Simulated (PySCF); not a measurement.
Gas-phase reaction: SnO + 4 H = SnH₄ + O

Computed with PySCF and rigid-rotor harmonic-oscillator thermochemistry at 1 bar. † marks an energy on the PBE0/def2-TZVP geometry and frequencies. MP2 and CCSD(T) freeze the core. Open shells (unrestricted): H (multiplicity 2), O (multiplicity 3, electronic degeneracy 9); the rest are closed-shell singlets. Spin-orbit splitting is ignored; it lowers the true energy and changes the entropy of O. Sn: scalar-relativistic def2 core potential, no spin-orbit coupling. MP2 isn't extrapolated to the basis-set limit; its ΔH°(298 K) is -416.0 kJ in def2-SVP and -393.4 kJ in def2-TZVPP. CCSD(T) isn't extrapolated to the basis-set limit; its ΔH°(298 K) is -515.0 kJ in def2-SVP and -512.0 kJ in def2-TZVPP. The harmonic model lacks anharmonicity and excited electronic states, which grow with temperature; levels with a mode under 35 cm⁻¹ are left out. Warning, large T1 diagnostic: SnO (CCSD(T)/def2-TZVPP†).

ΔH° and ΔS° at 298 K: CCSD(T)/def2-TZVPP† -512 kJ, -300 J/K; HF/def2-TZVP† -587 kJ, -300 J/K; MP2/def2-SVP† -416 kJ, -300 J/K.

### Question
With the heat capacities included, give log10 K (1 bar) at 500, 800, 1400, 1600, 2000 K from CCSD(T)/def2-TZVPP†, HF/def2-TZVP†, MP2/def2-SVP†.

### Answer
```csv
T (K),CCSD(T)/def2-TZVPP†,HF/def2-TZVP†,MP2/def2-SVP†
500,37.6,45.4,27.5
800,17.1,22.0,10.8
1400,2.3,5.1,-1.3
1600,-0.2,2.3,-3.3
2000,-3.6,-1.7,-6.1
```
